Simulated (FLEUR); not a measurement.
# Cr (Chromium): parallel and opposed starts, part 2 of 2

Aim: find out whether Cr (Chromium) carries moments, and which collinear order costs least.

FLEUR MaX-R8.1; PBE; all-electron FLAPW, Dirac cores, scalar-relativistic bands.

So far. Step 2 (Order 1, typed as ferro +): After 22 cycles the seed has died away: no moment is left. Step 3 (Run 2 (antiferro q=(0,0,1/2) +-)): It ends in the same state without moments as the first start; the 8.2e-6 meV a seeded atom between them is numerical noise.

## 4. Start 3: antiferro q=(1/2,1/2,1/2) +-

Another pattern of signs weighs the neighbour shells otherwise.

This order needs a doubled cell of 2 atoms. The mesh is halved along the doubled vector, so that both cells sample the same points. The k list default-1 (kpts.xml, not shown) is a Γ-centred 8×16×16 mesh.

Input file inp.xml:

```
<?xml version="1.0" encoding="UTF-8" standalone="no"?>
<fleurInput fleurInputVersion="0.39">
   <comment>
      Cr
   </comment>
   <calculationSetup>
      <cutoffs Kmax="3.6" Gmax="10.8" GmaxXC="10.8" numbands="0"/>
      <scfLoop itmax="90" minDistance="0.00002" maxIterBroyd="15" imix="Anderson" alpha="0.05" precondParam="0.0" spinf="2.0" sdNocoIR="T"/>
      <coreElectrons ctail="T" frcor="F" kcrel="0" coretail_lmax="0"/>
      <xcFunctional name="pbe" relativisticCorrections="F"/>
      <magnetism jspins="2"/>
      <soc l_soc="F" theta="0.0" phi="0.0" spav="F"/>
      <expertModes spex="0" secvar="F"/>
      <geometryOptimization l_f="F" forcealpha="1.0" forcemix="BFGS" epsdisp="0.00001" epsforce="0.00001"/>
      <ldaU l_linMix="F" mixParam="0.05" spinf="1.0"/>
   </calculationSetup>
   <cell>
      <bzIntegration valenceElectrons="28.0" mode="hist" fermiSmearingEnergy="0.00183747">
         <kPointListSelection listName="default-1"/>
         <xi:include xmlns:xi="http://www.w3.org/2001/XInclude" href="kpts.xml"> </xi:include>
      </bzIntegration>
      <xi:include xmlns:xi="http://www.w3.org/2001/XInclude" href="sym.xml"> </xi:include>
      <bulkLattice scale="1.0">
         <bravaisMatrix>
            <row-1>   -5.4497811707339396     5.4497811707339396     5.4497811707339396</row-1>
            <row-2>    0.0000000000000000     0.0000000000000000     5.4497811707339396</row-2>
            <row-3>    0.0000000000000000     5.4497811707339396     0.0000000000000000</row-3>
         </bravaisMatrix>
      </bulkLattice>
   </cell>
   <atomSpecies>
      <species name="Chromium (2.500" element="Cr" atomicNumber="24">
         <mtSphere radius="2.3" gridPoints="761" logIncrement="0.016"/>
         <atomicCutoffs lmax="8" lnonsphr="6"/>
         <electronConfig flipSpins="F">
            <coreConfig>(1s1/2) (2s1/2) (2p1/2) (2p3/2)</coreConfig>
            <valenceConfig>(3s1/2) (3p1/2) (3p3/2) (4s1/2) (3d3/2) (3d5/2)</valenceConfig>
            <stateOccupation state="(4s1/2)" spinUp="0.5" spinDown="0.5"/>
            <stateOccupation state="(3d3/2)" spinUp="1.0" spinDown="1.0"/>
            <stateOccupation state="(3d5/2)" spinUp="2.75" spinDown="0.25"/>
         </electronConfig>
         <energyParameters s="4" p="4" d="3" f="4"/>
         <lo type="SCLO" l="0" n="3" eDeriv="0"/>
         <lo type="SCLO" l="1" n="3" eDeriv="0"/>
      </species>
      <species name="Chromium (-2.500" element="Cr" atomicNumber="24">
         <mtSphere radius="2.3" gridPoints="761" logIncrement="0.016"/>
         <atomicCutoffs lmax="8" lnonsphr="6"/>
         <electronConfig flipSpins="F">
            <coreConfig>(1s1/2) (2s1/2) (2p1/2) (2p3/2)</coreConfig>
            <valenceConfig>(3s1/2) (3p1/2) (3p3/2) (4s1/2) (3d3/2) (3d5/2)</valenceConfig>
            <stateOccupation state="(4s1/2)" spinUp="0.5" spinDown="0.5"/>
            <stateOccupation state="(3d3/2)" spinUp="1.0" spinDown="1.0"/>
            <stateOccupation state="(3d5/2)" spinUp="0.25" spinDown="2.75"/>
         </electronConfig>
         <energyParameters s="4" p="4" d="3" f="4"/>
         <lo type="SCLO" l="0" n="3" eDeriv="0"/>
         <lo type="SCLO" l="1" n="3" eDeriv="0"/>
      </species>
   </atomSpecies>
   <atomGroups>
      <atomGroup species="Chromium (2.500">
         <relPos label="                   1">.0000000000 .0000000000 .0000000000</relPos>
         <force calculate="T" relaxXYZ="TTT"/>
      </atomGroup>
      <atomGroup species="Chromium (-2.500">
         <relPos label="                   2">1.000/2.000 .0000000000 .0000000000</relPos>
         <force calculate="T" relaxXYZ="TTT"/>
      </atomGroup>
   </atomGroups>
   <output dos="F" band="F" slice="F">
      <bandDOS minEnergy="-.5*Htr" maxEnergy="0.5*Htr" sigma="0.015" storeEVData="T"/>
      <plotting iplot="0" polar="F">
         <plot TwoD="T" vec1="  1.0  0.0  0.0" vec2="  0.0  1.0  0.0" vec3="  0.0  0.0  1.0" zero="  0.0  0.0  0.0" file="plot"/>
      </plotting>
      <moessbauerParams electricFieldGradient="F" isomerShift="F" coreHyperfine="F" valenceHyperfine="F"/>
   </output>
</fleurInput>
```

Input file crystal.txt:

```
Cr
&input film=F cartesian=F /
-2.88390000000  2.88390000000  2.88390000000
0.00000000000  0.00000000000  2.88390000000
0.00000000000  2.88390000000  0.00000000000
1.8897261246
1.0 1.0 1.0

2
24 0.00000000000  0.00000000000  0.00000000000 : 2.500
24 0.50000000000  0.00000000000  0.00000000000 : -2.500

&kpt div1=8 div2=16 div3=16 gamma=T /
```

Launch:

```sh
$ OMP_NUM_THREADS=1 inpgen -f crystal.txt > inpgen.log  # inp.xml is then edited as shown
$ OMP_NUM_THREADS=1 mpirun -n 4 fleur_MPI > fleur.log
```

Output:

```text
[banner, memory and clock lines left out]
Welcome to FLEUR        (www.flapw.de)
      MaX-Release 8.1          (www.max-centre.eu)

 ========== k-point set info ==========
 Selected k-point list: default-1
 k-point list type: mesh
 0 x 0 x 0
 Number of k points: 216

 [... set-up left out ...]
 Iteration:     1   Distance:      38.16399420 me/bohr^3
 Iteration:     2   Distance:      33.28109155 me/bohr^3
 Iteration:     3   Distance:      12.81328800 me/bohr^3
 Iteration:     4   Distance:      22.33537580 me/bohr^3
 Iteration:     5   Distance:       6.50609714 me/bohr^3
[...]
<sumOfEigenvalues value="    -1218.7511625595">
               <coreElectrons value="-1199.9254076002"/>
               <valenceElectrons value="-18.8257549593"/>
            </sumOfEigenvalues>
         [... left out ...]
            <freeEnergy value="-2101.7792676087"/>
            <extrapolationTo0K value="-2101.7791658329"/>
         </totalEnergy>
         <densityConvergence units="me/bohr^3">
            <chargeDensity spin="1" distance="0.0000007696"/>
            <chargeDensity spin="2" distance="0.0000009481"/>
            <overallChargeDensity distance="0.0000005078"/>
            <spinDensity distance="0.0000016507"/>
         </densityConvergence>
      </iteration>
```

Wall time 31 s (4 MPI ranks of Arm Neoverse V2, shared host); peak memory 0.22 GiB; 2.1 min of CPU time.

Spin moment in the muffin-tin sphere by atom:

```
atom  spin moment in the muffin-tin sphere (μB)
 Cr1                                       1.18
 Cr2                                      -1.18
```

Read from the output:

```
free energy                                                       : -57192.3275 eV
program's band gap on this mesh (in a metal only a level spacing) : 7.00e-10 eV
magnetization                                                     : 0 μB
final state                                                       : antiferromagnetic
```

It lies 19.7 meV a seeded atom under the first start, and its largest moment is 1.18 μB against 0 μB.

## 5. Run 4 (no spin polarisation)

Without spin polarisation no moment can form, so the difference from the other runs is what forming moments gains.

The k list default-1 (kpts.xml, not shown) is a Γ-centred 16×16×16 mesh.

Input file inp.xml:

```
<?xml version="1.0" encoding="UTF-8" standalone="no"?>
<fleurInput fleurInputVersion="0.39">
   <comment>
      Cr
   </comment>
   <calculationSetup>
      <cutoffs Kmax="3.6" Gmax="10.8" GmaxXC="10.8" numbands="0"/>
      <scfLoop itmax="90" minDistance="0.00002" maxIterBroyd="15" imix="Anderson" alpha="0.05" precondParam="0.0" spinf="2.0" sdNocoIR="T"/>
      <coreElectrons ctail="T" frcor="F" kcrel="0" coretail_lmax="0"/>
      <xcFunctional name="pbe" relativisticCorrections="F"/>
      <magnetism jspins="1"/>
      <soc l_soc="F" theta="0.0" phi="0.0" spav="F"/>
      <expertModes spex="0" secvar="F"/>
      <geometryOptimization l_f="F" forcealpha="1.0" forcemix="BFGS" epsdisp="0.00001" epsforce="0.00001"/>
      <ldaU l_linMix="F" mixParam="0.05" spinf="1.0"/>
   </calculationSetup>
   <cell>
      <bzIntegration valenceElectrons="14.0" mode="hist" fermiSmearingEnergy="0.00183747">
         <kPointListSelection listName="default-1"/>
         <xi:include xmlns:xi="http://www.w3.org/2001/XInclude" href="kpts.xml"> </xi:include>
      </bzIntegration>
      <xi:include xmlns:xi="http://www.w3.org/2001/XInclude" href="sym.xml"> </xi:include>
      <bulkLattice scale="1.0">
         <bravaisMatrix>
            <row-1>   -2.7248905853669698     2.7248905853669698     2.7248905853669698</row-1>
            <row-2>    2.7248905853669698    -2.7248905853669698     2.7248905853669698</row-2>
            <row-3>    2.7248905853669698     2.7248905853669698    -2.7248905853669698</row-3>
         </bravaisMatrix>
      </bulkLattice>
   </cell>
   <atomSpecies>
      <species name="Chromium (Cr)" element="Cr" atomicNumber="24">
         <mtSphere radius="2.3" gridPoints="761" logIncrement="0.016"/>
         <atomicCutoffs lmax="8" lnonsphr="6"/>
         <electronConfig flipSpins="F">
            <coreConfig>(1s1/2) (2s1/2) (2p1/2) (2p3/2)</coreConfig>
            <valenceConfig>(3s1/2) (3p1/2) (3p3/2) (4s1/2) (3d3/2) (3d5/2)</valenceConfig>
            <stateOccupation state="(4s1/2)" spinUp="0.500000" spinDown="0.500000"/>
            <stateOccupation state="(3d3/2)" spinUp="1.000000" spinDown="1.000000"/>
            <stateOccupation state="(3d5/2)" spinUp="1.500000" spinDown="1.500000"/>
         </electronConfig>
         <energyParameters s="4" p="4" d="3" f="4"/>
         <lo type="SCLO" l="0" n="3" eDeriv="0"/>
         <lo type="SCLO" l="1" n="3" eDeriv="0"/>
      </species>
   </atomSpecies>
   <atomGroups>
      <atomGroup species="Chromium (Cr)">
         <relPos label="                   1">.0000000000 .0000000000 .0000000000</relPos>
         <force calculate="T" relaxXYZ="TTT"/>
      </atomGroup>
   </atomGroups>
   <output dos="F" band="F" slice="F">
      <bandDOS minEnergy="-.5*Htr" maxEnergy="0.5*Htr" sigma="0.015" storeEVData="T"/>
      <plotting iplot="0" polar="F">
         <plot TwoD="T" vec1="  1.0  0.0  0.0" vec2="  0.0  1.0  0.0" vec3="  0.0  0.0  1.0" zero="  0.0  0.0  0.0" file="plot"/>
      </plotting>
      <moessbauerParams electricFieldGradient="F" isomerShift="F" coreHyperfine="F" valenceHyperfine="F"/>
   </output>
</fleurInput>
```

Input file crystal.txt:

```
Cr
&input film=F cartesian=F /
-1.44195000000  1.44195000000  1.44195000000
1.44195000000  -1.44195000000  1.44195000000
1.44195000000  1.44195000000  -1.44195000000
1.8897261246
1.0 1.0 1.0

1
24 0.00000000000  0.00000000000  0.00000000000

&kpt div1=16 div2=16 div3=16 gamma=T /
```

Output:

```text
[banner, memory and clock lines left out]
Welcome to FLEUR        (www.flapw.de)
      MaX-Release 8.1          (www.max-centre.eu)

 ========== k-point set info ==========
 Selected k-point list: default-1
 k-point list type: mesh
 0 x 0 x 0
 Number of k points: 148

 [... set-up left out ...]
 Iteration:     1   Distance:      38.24516117 me/bohr^3
 Iteration:     2   Distance:      33.35914380 me/bohr^3
 Iteration:     3   Distance:      12.64140492 me/bohr^3
 Iteration:     4   Distance:      23.90488983 me/bohr^3
 Iteration:     5   Distance:       7.23500794 me/bohr^3
[...]
<FermiEnergy value="0.4169167747" units="Htr"/>
         [... left out ...]
         <totalEnergy value="    -1050.8887088178" units="Htr">
            <sumOfEigenvalues value="     -609.4824376674">
               <coreElectrons value="-600.0313294105"/>
               <valenceElectrons value="-9.4511082569"/>
            </sumOfEigenvalues>
         [... left out ...]
            <freeEnergy value="-1050.8889091554"/>
            <extrapolationTo0K value="-1050.8888089866"/>
         </totalEnergy>
         <densityConvergence units="me/bohr^3">
            <chargeDensity spin="1" distance="0.0000110812"/>
         </densityConvergence>
      </iteration>
```

The job ended after 3.3 s (4 MPI ranks; peak memory 0.15 GiB; 13 s of CPU time).

Numbers from this step:

```yaml
free_energy: -28596.1440 eV
program_s_band_gap_on_this_mesh_in_a_metal_only_a_level_spacing: 2.56e-4 eV
final_state: non-magnetic (no spin polarisation)
```

It ends in the same state without moments as the first start; the 5.2e-4 meV a seeded atom between them is numerical noise.

## 6. The states side by side

Free energies are divided by the number of seeded atoms, so that cells of unlike size compare. Wavevectors q in the names are fractions of the primitive cell's reciprocal vectors.

Orders:

```
                       start        final state  typed order kept  energy over the lowest (meV a seeded atom)  largest sphere moment (μB)  net moment (μB a primitive cell)  mesh matched  CPU time (s)
                     ferro +       non-magnetic                no                                       19.72                           0                                 0           yes         29.76
    antiferro q=(0,0,1/2) +-       non-magnetic                no                                       19.72                           0                                 0           yes         338.8
antiferro q=(1/2,1/2,1/2) +-  antiferromagnetic               yes                                           0                       1.181                                 0           yes         125.5
        no spin polarisation       non-magnetic                 -                                       19.72                           0                                 0           yes         12.88
```

## 7. Results

| Property | Result |
| --- | --- |
| lowest state found | antiferromagnetic (typed antiferro q=(1/2,1/2,1/2) +-) |
| largest site spin moment | 1.18 μB |
| next finished state | non-magnetic, 19.7 meV a seeded atom higher |
| energy gained by spin polarisation | 19.7 meV a seeded atom |

In words: The lowest state found is antiferromagnetic, reached from the start antiferro q=(1/2,1/2,1/2) +-, with moments up to 1.18 μB. Spin polarisation gains little, as in a weak itinerant magnet. 2 starts left the typed pattern (a sign turned, or a seeded moment died or shrank under 0.15 μB), so such an energy belongs to the state reached, not the one typed. This is the lowest of 4 finished starts, no proof of the ground state.

[Logs and program files are shortened in this print: banners, set-up blocks, solver, clock and traceback lines can be left out without a mark of their own.]

[Logs are printed without paths, hosts, clocks, repeated set-up lines and the standing remarks that a program may print on its own settings, such as how far it seeks lower states.]

[Hosts, paths, dates, database ids (printed as entryN), source tags and the programs' standing remarks are cut or masked in the printed files.]

[Where a cell is said to come from a database of computed structures, the database is the Materials Project.]
